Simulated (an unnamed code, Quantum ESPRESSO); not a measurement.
# GaAs1-xSbx: cell size against composition

Does the cell follow a straight line between the end members?

Calculated with Quantum ESPRESSO 7.5, PBEsol, GBRV 1.5 ultrasoft potentials, cutoff 680 eV, Fermi–Dirac smearing 0.02 eV, k-mesh 4×4×4, no spin polarisation, no spin-orbit coupling.

Each composition is one ordered cell of the zinc blende structure with 8 sites to fill (x is the share of Sb on the As sites), chosen so that its near-neighbour pairs are as close to random as the cell allows, with cell and atoms relaxed. The cell at x = 0.125: a = 8.0901 Å, b = 8.0901 Å, c = 8.0901 Å, α = 60.00°, β = 60.00°, γ = 60.00°.

| x | formula | space group | volume for each atom (Å³) |
| --- | --- | --- | --- |
| 0 | GaAs | F-43m | 22.691 |
| 0.125 | Ga8SbAs7 | F-43m | 23.401 |
| 0.25 | Ga4SbAs3 | Amm2 | 24.127 |
| 0.5 | Ga2SbAs | Ima2 | 25.540 |
| 0.625 | Ga8Sb5As3 | R3m | 26.268 |
| 0.75 | Ga4Sb3As | Amm2 | 26.985 |
| 0.875 | Ga8Sb7As | F-43m | 27.704 |
| 1 | GaSb | F-43m | 28.445 |

**Question.** Fit the trend and give the value at x = 0.375, a row left out above.

The law is y = (1 − x) y0 + x y1 − b x(1 − x). With w = x(1 − x) and δ the distance of each inner row from the straight line, b = −Σδw/Σw².

| x | w | δ |
| --- | --- | --- |
| 0.125 | 0.1094 | −0.009 |
| 0.25 | 0.1875 | −0.002 |
| 0.5 | 0.2500 | −0.028 |
| 0.625 | 0.2344 | −0.019 |
| 0.75 | 0.1875 | −0.022 |
| 0.875 | 0.1094 | −0.022 |

Σδw = −0.0194 and Σw² = 0.2117, so b = 0.092 Å³. At x = 0.375 the law gives 24.827 Å³. The run itself gives 24.842 Å³, so the estimate misses by 0.015 Å³; the fitted rows themselves lie up to 0.015 Å³ off the law.

At x = 0.5 the bowing term is 0.09 % of the value there, against 25.4 % between the ends, so the straight line holds well.

One small ordered cell stands for each composition, so a random alloy may differ.

The same fit over all rows at other levels or in other programs gives b = 0.066 Å³ with PBEsol (unnamed code).

Wall times in the study that this comes from, which may hold more runs than are used here (PBEsol, 16 atoms, k-mesh 4×4×4), on shared hosts:

| program | run | formula | cutoff | hardware | runs | wall time |
| --- | --- | --- | --- | --- | --- | --- |
| unnamed code | cell relaxation and bands | various | 600 eV | 4 threads of Arm Neoverse V1 | 4 | 2.1 to 7.9 min each |
| unnamed code | cell relaxation | Ga8Sb3As5 | 600 eV | 4 threads of Arm Neoverse V1 | 1 | 3.1 min |
| unnamed code | cell relaxation | Ga8Sb5As3; GaSb | 600 eV | 4 threads of Arm Neoverse V2 | 2 | 71 s to 3.4 min each |
| unnamed code | cell relaxation and bands | Ga4Sb3As | 600 eV | 4 threads of Arm Neoverse N1 | 1 | 16 min |
| unnamed code | cell relaxation | Ga8Sb7As | 600 eV | 4 threads of Intel Xeon at 2.60GHz (Ice Lake) | 1 | 73 s |
